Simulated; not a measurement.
**The gap of Ca2NbAlS3O3 (double perovskite-derived) (R3m): a ladder of methods and an error budget**

The study climbs from cheap functionals to G0W0 on Ca2NbAlS3O3 (double perovskite-derived) (R3m) and then asks what each convergence step is worth.

Program: an electronic-structure code. Level of theory: density functionals, hybrids, G0W0, plane waves, PAW. Results are calculated unless marked as measured.

**1. Set-up**

It takes space group R3m (No. 160, trigonal). Conventional cell: a = 5.784 Å, b = 5.784 Å, c = 14.169 Å, α = 90.00°, β = 90.00°, γ = 120.00°. Nearest to Ca lie 6 S at 2.90 Å and 6 O at 2.90 Å. Nearest to Ca lie 6 O at 2.90 Å and 6 S at 2.90 Å. Nearest to Al lie 3 O at 1.82 Å and 3 S at 1.82 Å. Nearest to Nb lie 3 O at 2.27 Å and 3 S at 2.27 Å. Nearest to O lie 1 Al at 1.82 Å and 1 Nb at 2.27 Å and 4 Ca at 2.90 Å. Nearest to S lie 1 Al at 1.82 Å and 1 Nb at 2.27 Å and 4 Ca at 2.90 Å. It derives from Ca2NbAlO6. Farther neighbours and most contacts between anions are not listed.

The start is a generated structure, not a measured one.

**2. Relaxing the structure**

Gaps follow bond lengths, so the structure is brought to rest first.

This step: DFT, PBE, plane waves, PAW; PAW set soft_1.

Input file input.yaml:

```yaml
crystal:
  lattice:
    - [2.8921774131, 1.669799408, 4.7229059385]
    - [-2.8921774131, 1.669799408, 4.7229059385]
    - [0.0, -3.339598816, 4.7229059385]
  atoms:
    - { symbol: Ca, position: [0.75, 0.75, 0.75] }
    - { symbol: Ca, position: [0.25, 0.25, 0.25] }
    - { symbol: Al, position: [1.0, 0.0, 0.0] }
    - { symbol: Nb, position: [0.5, 0.5, 0.5] }
    - { symbol: O, position: [0.7779383806, 0.2220616194, 0.2220616194] }
    - { symbol: S, position: [0.7779383806, 0.7779383806, 0.2220616194] }
    - { symbol: O, position: [0.2220616194, 0.2220616194, 0.7779383806] }
    - { symbol: S, position: [0.2220616194, 0.7779383806, 0.7779383806] }
    - { symbol: O, position: [0.2220616194, 0.7779383806, 0.2220616194] }
    - { symbol: S, position: [0.7779383806, 0.2220616194, 0.7779383806] }
kpoints:
  mp_grid: { grid: [4, 4, 4] }
hamiltonian:
  xc: pbe
  pseudopotentials: { kind: paw, paw: { folder: soft_1 } }
scf:
  occupations: { method: fermi_dirac, width: 0.02 }
relax:
  f_tol: 0.01
  max_steps: 100
  cell: {}
output:
  write_density: true
  write_potential: true
  elf: true
  volumetric_format: npy
```

Run with:

```bash
> dft run input.yaml --threads 2 --pin off --max-ram 92160MiB --backend cuda --events-out ev --progress --plain --runs-dir out --devices 1 --max-vram 13GiB
```

Numbers of over 12 decimals in the logs are rounded to 6 here.

The program printed:

```text
GPUs: using 1 of 1 available (devices: 1).
Engine: dft, x86_64-unknown-linux-gnu
Pseudopotentials: kind: paw
Pseudopotential: Ca, paw, valence charge 10, recommended cutoff 420 eV (normal), soft_1/Ca.paw
Pseudopotential: Al, paw, valence charge 3, recommended cutoff 420 eV (normal), soft_1/Al.paw
Pseudopotential: Nb, paw, valence charge 13, recommended cutoff 420 eV (normal), soft_1/Nb.paw
Pseudopotential: O, paw, valence charge 6, recommended cutoff 420 eV (normal), soft_1/O.paw
Pseudopotential: S, paw, valence charge 6, recommended cutoff 420 eV (normal), soft_1/S.paw
Functional definition: PBE
  parameter kappa = 0.804
  parameter beta = 0.066725
  exchange = pbe_x(kappa = kappa, mu = beta*pi^2/3)
  correlation = pbe_c(beta = beta)
device memory: the entry about to start is reckoned to put 1.9 GiB on a device that reports 45.9 GiB free (of which the cap on the GPU budget leaves the run 13.0 GiB)
GPU FFT provider: cuFFT
GPU libraries: cuBLAS 13.8.2, cuFFT 12.4.0, cuSOLVER 12.3.4
Crystal: 10 atoms, lattice volume = 136.852 Å³
Basis set: ecut = 420 eV, 2685 PW (Γ), exchange–correlation on 80×80×80 points (8 copies of the dense FFT grid, shifted against one another)
Bands: 46, of which v1, the nominal top of the filled ones, is band 36 counted from 1 (35 counted from 0)
Symmetry: 6 space group operations
Space group: R3m (ITA 160), of the structure as read, at distance tolerance 5.2e-5 Å
k-points: 13 of 64 (time reversal used)
Non-local potential: Ca, projectors of the file, l = 0: 3, l = 1: 2, l = 2: 2
Non-local potential: Al, projectors of the file, l = 0: 2, l = 1: 2, l = 2: 1
Non-local potential: Nb, projectors of the file, l = 0: 3, l = 1: 2, l = 2: 2, l = 3: 1
Non-local potential: O, projectors of the file, l = 0: 2, l = 1: 2, l = 2: 1
Non-local potential: S, projectors of the file, l = 0: 2, l = 1: 2, l = 2: 1
PAW form: soft (Blöchl's): semilocal exchange-correlation on the pseudo side does not see the compensation charge
PAW one-centre angular grid: Ca, 110 points (default); XC on 64 Gauss nodes
PAW one-centre angular grid: Al, 110 points (default); XC on 64 Gauss nodes
PAW one-centre angular grid: Nb, 590 points (default); XC on 64 Gauss nodes
PAW one-centre angular grid: O, 110 points (default); XC on 64 Gauss nodes
PAW one-centre angular grid: S, 110 points (default); XC on 64 Gauss nodes
Initial density: superposition of atomic densities (chi_scale 0.1, normalization cell, long waves kept (reshape's long-wave potential 0.01 eV rms))
Initial wavefunctions: pseudopotential atomic-orbital guess
GPU buffer pool allocated for 64000 grid points (all kernels)
GPU transforms: local potential and band sums: pruned to the plane-wave sphere, on 40×40×40
[...]
SCF converged after 8 iterations
Free energy (F): -13143.398323 eV
Harris-Foulkes:  -13143.398323 eV  (|F-HF|=0.00e0)
Internal energy: -13143.398313 eV  (E = F + TS)
E sigma→0 (E₀):  -13143.398318 eV
Entropy (-TS):   -0.000011 eV (-0.001 meV/atom)
Fermi energy:    9.628171 eV
--- Per-component energies (eV) ---
  E_band       = -408.725016
  E_kinetic    = 1732.764122
  E_local      = -3916.345026  (includes V_loc(G=0)·N_el)
  E_nonlocal   = 538.891905
  E_hartree    = 1366.665274
  E_xc         = -946.360557
  E_vxc        = -1076.919521  (∫ρ·V_xc dr)
  E_paw        = -7592.843039  (= ΣΔE_a)
  E_vpaw       = -420.449342  (= ΣTr[D̂ρ^β])
  E_aug_tail   = 0.002299  (compensation charges beyond the density's cutoff)
  E_ewald      = -4326.173291
  E_smearing   = -0.000011  (= −TS)
  E_closure    = -0.000000  (closes the sum)
  Σ components = -13143.398323   (vs F -13143.398323, Δ=0.00e0)
--- Forces (eV/Å), atoms counted from 1 ---
  atom   1  Ca     0.00000000    -0.00000000    -0.00014403
  atom   2  Ca    -0.00000000    -0.00000000    -0.00208769
  atom   3  Al     0.00000000    -0.00000000    -0.00389451
  atom   4  Nb     0.00000000     0.00000000    -0.00405436
  atom   5  O      0.00170718     0.00098564     0.00073724
  atom   6  S     -0.00000000    -0.00405955     0.00265635
  atom   7  O     -0.00000000    -0.00197128     0.00073724
  atom   8  S      0.00351568     0.00202978     0.00265635
  atom   9  O     -0.00170718     0.00098564     0.00073724
  atom  10  S     -0.00351568     0.00202978     0.00265635
  max |Σ_I F_I| component: 1.78e-7 eV/Å
--- Stress (GPa, compression-positive) ---
        0.010092       0.000000      -0.000000
        0.000000       0.010092       0.000000
        0.000000       0.000000       0.008069
  P = ⅓ Tr σ = 0.0094 GPa (0.094 kbar)
--- Band table (eV; the first three rows and the last of 13) ---
  k-point 0: bands = [... 32 lower, 7.3228, 9.4282, 9.4704, 9.4704, 9.7689, 10.0001, 10.0001, 11.0399, ... 6 higher]
  k-point 1: bands = [... 32 lower, 7.1717, 8.3120, 8.4343, 9.4017, 9.9535, 10.3161, 10.4390, 11.4503, ... 6 higher]
  k-point 2: bands = [... 32 lower, 7.2228, 7.3753, 7.5620, 9.3108, 9.9816, 10.5494, 10.6567, 11.8338, ... 6 higher]
  k-point 12: bands = [... 32 lower, 6.2849, 9.2767, 9.2992, 9.2992, 9.8512, 10.3041, 10.3041, 12.3157, ... 6 higher]
--- Relaxed structure (16 steps of the walk, 16 accepted, 2 SCFs on fresh bases) ---
  F+E_penalty+E_count = -13143.39832331 eV   max|allowed force component| = 4.060e-3 eV/Å   (the final SCF, on the basis selected at the relaxed cell)
  cell:  # Å, volume = 161.3247 Å³
    - [3.021688, 1.744572, 5.100480]
    - [-3.021688, 1.744572, 5.100480]
    - [1.626542330898608e-17, -3.489145, 5.100480]
  atoms:
    - { symbol: Ca, position: [0.756835, 0.756835, 0.756835] }
    - { symbol: Ca, position: [0.228917, 0.228917, 0.228917] }
    - { symbol: Al, position: [1.028250, 0.028250, 0.028250] }
    - { symbol: Nb, position: [0.476348, 0.476348, 0.476348] }
    - { symbol: O, position: [0.767833, 0.246805, 0.246805] }
    - { symbol: S, position: [0.753925, 0.753925, 0.240357] }
    - { symbol: O, position: [0.246805, 0.246805, 0.767833] }
    - { symbol: S, position: [0.240357, 0.753925, 0.753925] }
    - { symbol: O, position: [0.246805, 0.767833, 0.246805] }
    - { symbol: S, position: [0.753925, 0.240357, 0.753925] }
```

The job ended after 39 s (1 × NVIDIA H100 80GB HBM3 (shared by 6 runs) with 2 threads of AMD EPYC 7R13 (Zen 3), shared host; peak memory 1 GiB; 48 s of CPU time).

The steps of the relaxation:

```
step  energy less that of the first step (eV)  largest force component (eV/Å)  pressure (GPa)  volume (Å³)
   1                                   0.0000                         20.4715           36.45       136.85
   2                                  -8.3726                          5.6361           13.29       145.84
   3                                  -9.9551                          1.5278            4.48       154.58
   4                                 -10.1795                          1.1179           -0.12       159.90
   5                                 -10.2338                          0.4159            0.35       160.28
   6                                 -10.2489                          0.4434           -0.17       160.48
   7                                 -10.2591                          0.1433           -0.18       160.40
   8                                 -10.2633                          0.0727            0.10       159.97
   9                                 -10.2648                          0.0394            0.07       160.07
  10                                 -10.2657                          0.0366           -0.06       160.31
  11                                 -10.2675                          0.0315            0.01       160.41
  12                                 -10.2675                          0.0227           -0.08       160.51
  13                                 -10.2677                          0.0023           -0.01       160.39
 14*                                 -10.3264                          0.0040            0.56       160.39
  15                                 -10.3274                          0.0124           -0.04       161.34
  16                                 -10.3275                          0.0137            0.00       161.33
  17                                 -10.3275                          0.0041            0.01       161.32
 18*                                 -10.3283                          0.0041            0.01       161.32
```

Relaxation steps marked * repeat the geometry before them on a plane-wave basis chosen anew for their cell, so energy and pressure can jump there.

Forces are held to the 6 operations that the run works with; a distortion that breaks them can't arise in this run.

```
conventional cell, symmetrised  before   after   change
                         a (Å)   5.784   6.043   +4.5 %
                         b (Å)   5.784   6.043   +4.5 %
                         c (Å)  14.169  15.301   +8.0 %
              volume (Å³/atom)   13.69   16.13  +17.9 %
```

The atoms that moved most (Å, as changes of fractional coordinates times the final cell):

```
atom      dx      dy      dz  length
 Al3   0.000   0.000   0.432   0.432
 Nb4   0.000   0.000  -0.362   0.362
 Ca2   0.000   0.000  -0.323   0.323
  O9   0.105  -0.061   0.201   0.235
  O5  -0.105  -0.061   0.201   0.235
  O7   0.000   0.122   0.201   0.235
  S8   0.128   0.074  -0.152   0.212
 S10  -0.128   0.074  -0.152   0.212
```

Final coordinates:

```cif
data_structure
_symmetry_space_group_name_H-M 'P 1'
_symmetry_Int_Tables_number 1
_cell_length_a 6.1797
_cell_length_b 6.1797
_cell_length_c 6.1797
_cell_angle_alpha 58.546
_cell_angle_beta 58.546
_cell_angle_gamma 58.546
_cell_volume 161.32
loop_
_atom_site_label
_atom_site_type_symbol
_atom_site_fract_x
_atom_site_fract_y
_atom_site_fract_z
_atom_site_occupancy
Ca1 Ca 0.75684 0.75684 0.75684 1
Ca2 Ca 0.22892 0.22892 0.22892 1
Al3 Al 0.02825 0.02825 0.02825 1
Nb4 Nb 0.47635 0.47635 0.47635 1
O5 O 0.76783 0.24680 0.24680 1
S6 S 0.75392 0.75392 0.24036 1
O7 O 0.24680 0.24680 0.76783 1
S8 S 0.24036 0.75392 0.75392 1
O9 O 0.24680 0.76783 0.24680 1
S10 S 0.75392 0.24036 0.75392 1
```

**3. PBE bands**

Levels along a band path, at the cheap level, show where the edges lie and whether the meshes to come will hold them.

Input file input.yaml:

```yaml
crystal:
  lattice:
    - [3.0216881574, 1.7445724711, 5.100479631]
    - [-3.0216881574, 1.7445724711, 5.100479631]
    - [0.0, -3.4891449422, 5.100479631]
  atoms:
    - { symbol: Ca, position: [0.7568350626, 0.7568350626, 0.7568350626] }
    - { symbol: Ca, position: [0.2289169269, 0.2289169269, 0.2289169269] }
    - { symbol: Al, position: [1.0282501309, 0.0282501309, 0.0282501309] }
    - { symbol: Nb, position: [0.4763475797, 0.4763475797, 0.4763475797] }
    - { symbol: O, position: [0.7678334106, 0.2468049473, 0.2468049473] }
    - { symbol: S, position: [0.7539247535, 0.7539247535, 0.2403574877] }
    - { symbol: O, position: [0.2468049473, 0.2468049473, 0.7678334106] }
    - { symbol: S, position: [0.2403574877, 0.7539247535, 0.7539247535] }
    - { symbol: O, position: [0.2468049473, 0.7678334106, 0.2468049473] }
    - { symbol: S, position: [0.7539247535, 0.2403574877, 0.7539247535] }
kpoints:
  mp_grid: { grid: [6, 6, 6] }
  band_path:
    path:
      - [[0.0, 0.0, 0.0], [-0.5, -0.5, -0.5], [-0.75, -0.5, -0.25]]
      - [[-0.5, -0.25, 0.25], [-0.5, 0.0, 0.0], [0.0, 0.0, 0.0], [-0.375, 0.0, 0.375]]
      - [[-0.625, -0.375, 0.0], [-0.5, -0.5, 0.0], [0.0, 0.0, 0.0]]
    npoints: 10
hamiltonian:
  xc: pbe
  pseudopotentials: { kind: paw, paw: { folder: soft_1 } }
scf:
  occupations: { method: fermi_dirac, width: 0.02 }
  n_extra_bands: 7
output:
  eigenvalues: true
  forces: true
  stress: true
  write_density: true
  write_potential: true
  elf: true
  volumetric_format: npy
```

The program printed:

```text
[...]
GPUs: using 1 of 1 available (devices: 1).
[...]
GPU FFT provider: cuFFT
GPU libraries: cuBLAS 13.8.2, cuFFT 12.4.0, cuSOLVER 12.3.4
Crystal: 10 atoms, lattice volume = 161.325 Å³
Basis set: ecut = 420 eV, 3173 PW (Γ), exchange–correlation on 90×90×90 points (8 copies of the dense FFT grid, shifted against one another)
Bands: 43, of which v1, the nominal top of the filled ones, is band 36 counted from 1 (35 counted from 0)
Symmetry: 6 space group operations
[...]
k-points: 32 of 216 (time reversal used)
[...]
GPU buffer pool allocated for 91125 grid points (all kernels)
[...]
SCF iter   1: F=—  HF=-13148.377709 eV  |F-HF|=—  |Δ(HF+E_count)|=         —  Δρ=7.61e-2  dr2=1.74e1  ethr=3.10e-3  ⟨swp⟩=12.7  Hψ=8084  notcnv=0
[...]
SCF iter  10: F=-13143.434272 eV  HF=-13143.434272 eV  |F-HF|=9.34e-9  |Δ(HF+E_count)|=   3.00e-7  Δρ=4.42e-6  dr2=8.17e-8  ethr=1.39e-10  ⟨swp⟩=14.8  Hψ=14541  notcnv=0
SCF 1 converged in 10 iterations: F = -13143.434272 eV  dr2 = 8.17e-8
[...]
NSCF: frozen V_eff on 73 k-points
SCF converged after 10 iterations
Free energy (F): -13143.434272 eV
[...]
Internal energy: -13143.434268 eV  (E = F + TS)
E sigma→0 (E₀):  -13143.434270 eV
Entropy (-TS):   -0.000004 eV (-0.000 meV/atom)
Fermi energy:    9.641562 eV
[...]
--- Forces (eV/Å), atoms counted from 1 ---
  atom   1  Ca     0.00000000    -0.00000000    -0.01010805
  atom   2  Ca    -0.00000000    -0.00000000    -0.01304772
  atom   3  Al     0.00000000    -0.00000000     0.02016768
  atom   4  Nb     0.00000000     0.00000000     0.00717026
  atom   5  O      0.02089261     0.01206236    -0.01781486
  atom   6  S     -0.00000000     0.01377931     0.01624666
  atom   7  O      0.00000000    -0.02412471    -0.01781486
  atom   8  S     -0.01193323    -0.00688966     0.01624666
  atom   9  O     -0.02089261     0.01206236    -0.01781486
  atom  10  S      0.01193323    -0.00688966     0.01624666
  max |Σ_I F_I| component: 5.22e-4 eV/Å
--- Stress (GPa, compression-positive) ---
       -0.152702       0.000000       0.000000
        0.000000      -0.152702      -0.000000
        0.000000       0.000000       0.094551
  P = ⅓ Tr σ = -0.0703 GPa (-0.703 kbar)
--- Band table (eV; the first three rows and the last of 32) ---
  k-point 0: bands = [... 32 lower, 7.3226, 9.4119, 9.4663, 9.4663, 9.7841, 10.0071, 10.0071, 11.0419, ... 3 higher]
  k-point 1: bands = [... 32 lower, 7.2355, 8.8162, 8.8251, 9.4414, 9.9245, 10.1865, 10.2975, 11.2816, ... 3 higher]
  k-point 2: bands = [... 32 lower, 7.1614, 7.8095, 8.0509, 9.3431, 9.9901, 10.4534, 10.5692, 11.6026, ... 3 higher]
  k-point 31: bands = [... 32 lower, 6.2803, 9.2598, 9.2904, 9.2904, 9.8675, 10.3182, 10.3182, 12.3144, ... 3 higher]
```

Elapsed: 11 s, on 1 × NVIDIA H100 80GB HBM3 (shared by 6 runs) with 2 threads; peak memory 1 GiB.

The column dr2 measures how far the density is from self-consistency, as an energy; F and HF (Harris–Foulkes) agree once it is small.

Numbers from this step:

```
pressure             : -0.07028 GPa
filled bands         : 36
gap                  : 0.3041 eV
valence top at       : k = (-0.050, -0.050, 0.000)
conduction bottom at : Γ
least direct gap     : 0.3178 eV
```

The gap is indirect, with the least direct gap 0.014 eV higher.

Electronic bands along the path, in eV, zero at the top of the highest nominally filled band:

```
     point  band 33  band 34  band 35  band 36  band 37  band 38  band 39  band 40
         Γ    -2.16    -0.07    -0.01    -0.01     0.30     0.53     0.53     1.56
   halfway    -2.58    -0.14    -0.11    -0.11     0.38     0.70     0.70     2.22
         T    -3.20    -0.22    -0.19    -0.19     0.39     0.84     0.84     2.83
   halfway    -2.96    -1.32    -0.69    -0.48     0.63     0.93     1.17     2.56
        H2    -2.82    -2.74    -1.35    -1.11     0.90     1.04     1.33     1.97
jump to H0    -2.82    -2.74    -1.35    -1.11     0.90     1.04     1.33     1.97
   halfway    -2.62    -1.82    -1.75    -1.22     0.94     1.07     1.19     2.25
         L    -2.26    -2.11    -1.93    -0.18     0.52     1.08     1.19     2.36
   halfway    -2.31    -1.18    -1.06    -0.09     0.49     0.85     0.97     1.97
         Γ    -2.16    -0.07    -0.01    -0.01     0.30     0.53     0.53     1.56
   halfway    -2.31    -1.76    -1.04    -0.61     0.76     0.88     1.07     2.15
        S0    -2.75    -2.16    -1.94    -1.10     0.95     1.07     1.30     1.83
jump to S2    -2.75    -2.16    -1.94    -1.10     0.95     1.07     1.30     1.83
   halfway    -2.70    -2.47    -2.35    -0.54     0.73     1.09     1.40     1.52
         F    -2.79    -2.65    -2.46    -0.21     0.54     1.10     1.38     1.46
   halfway    -2.43    -1.26    -1.21    -0.10     0.45     0.90     1.11     2.13
         Γ    -2.16    -0.07    -0.01    -0.01     0.30     0.53     0.53     1.56
```

Electrostatic potential energy in the ac plane of the cell as run, not the conventional one, at fractional y = 0.229, with atoms of Ca and O and S within 0.2 Å of it. With pseudopotentials it is smooth inside the atoms' cores, unlike the true potential.

Values in eV, 9 rows by 16 columns, each cell a mean:
```
  3   7   5   3   7  10  10  10  10   7  -1  -3   3   7   5   2
  8   8 -11 -30 -28  -7  10  11  10   3 -22 -30 -26 -17   3   8
 11  12   9  -8 -24 -22   0   9   8   7  -3 -23 -27 -31 -16   7
 11  12  12  12  11   9   9   7   5   5   6   6  -1  -6  -1   8
  9   7   7   8  10  11  11   9   7   6   6   8  10  11  11  10
  4  -6 -17 -15  -4   5   9  10  11  10   4  -8  -4   7  11   9
  5 -10 -36 -40 -37 -19   1   8  11  12   5 -22 -35 -26   0  10
  9   5  -9 -28 -36 -32  -9   5  10  12  12   8  -7 -15  -5   9
  7   9   8   5  -1  -3   2   6  10  11  12  12  10   7   5   5
```
Columns run along a (6.2 Å; values clipped at the 3rd and 97th percentile), rows up along c (6.2 Å). Atoms in or near the plane, at fractional coordinates: Ca at (0.23, 0.23), O at (0.77, 0.25), O at (0.25, 0.77), S at (0.75, 0.75).

ELF in the ac plane of the cell as run, not the conventional one, at fractional y = 0.229, with atoms of Ca and O and S within 0.2 Å of it. It is the smooth field of the valence electrons, not physical close to the nuclei.

Ten even steps from '0' (0.02) to '9' (0.87), each cell a mean:
```
25775100489986421
37999721489999852
26987862279736984
13885784159700697
31488896126952598
51148985102688899
62014663100258999
31000221000113576
00100000012432121
04764000136887410
17999610047988850
06999950026975883
13898982003787796
20489983000268997
10026862011014775
11210110156521232
```
Columns run along a (6.2 Å), rows up along c (6.2 Å). Atoms in or near the plane, at fractional coordinates: Ca at (0.23, 0.23), O at (0.77, 0.25), O at (0.25, 0.77), S at (0.75, 0.75).

[end of part 1 of 2]

[Paths, hosts, dates, memory and timing lines, banners, echoed tables and standing remarks are left out of the program output.]

[Logs are printed without paths, hosts, clocks, repeated set-up lines and the standing remarks that a program may print on its own settings, such as how far it seeks lower states.]

[Runs of the session that timed out or met a known fault of the program may be left out.]

[Cells called generated may have been cut or substituted from an entry of the Crystallography Open Database or the Materials Project.]

[Hosts, paths, dates, database ids (printed as entryN), source tags and the programs' standing remarks are cut or masked in the printed files.]
